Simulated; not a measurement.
C2H2 (SMILES [C]=C), singlet, at a GFN2-xTB geometry; HF/3-21G.

Here is a job for the program.
Input for the program:
```yaml
crystal:
  periodic: [false, false, false]
  atoms:
    - {symbol: C, position_ang: [-0.42358987, 0.04211197, 0.18653528]}
    - {symbol: C, position_ang: [0.74588654, -0.07415368, -0.32846431]}
    - {symbol: H, position_ang: [-0.65829888, 0.73527653, 0.98225098]}
    - {symbol: H, position_ang: [-1.27548111, -0.54302623, -0.13067682]}
basis:
  gaussian:
    orbitals: 3-21G.json
    symmetry_tolerance_ang: 0.01
hamiltonian:
  xc: hf
```
The basis file holds 3-21G in the JSON format of the Basis Set Exchange.

What the program printed (banner, timings and long lists left out):

```
Functional definition: HF
300 factors; integrals over basis functions are off by at most 9.1e-4 eV
mean field evaluation 1: about -2076.3311 eV, gradient 1.5e1 eV
mean field evaluation 2: about -2076.3303 eV, gradient 1.5e1 eV
mean field evaluation 4: about -2077.1278 eV, gradient 1.8e0 eV
mean field evaluation 8: about -2077.1437 eV, gradient 3.5e-4 eV
mean field -2077.14374547 eV, -76.3336247074 hartree, gradient 7.1e-6 eV, S^2 0.000000; 0 other end points of the search recorded, 0 dependent functions left out
reference -2077.14374547 eV, -76.3336247074 hartree; 7, 7 occupied and 15, 15 virtual orbitals, 300 factors
Total energy: -2077.14374547 eV, -76.3336247074 hartree
```
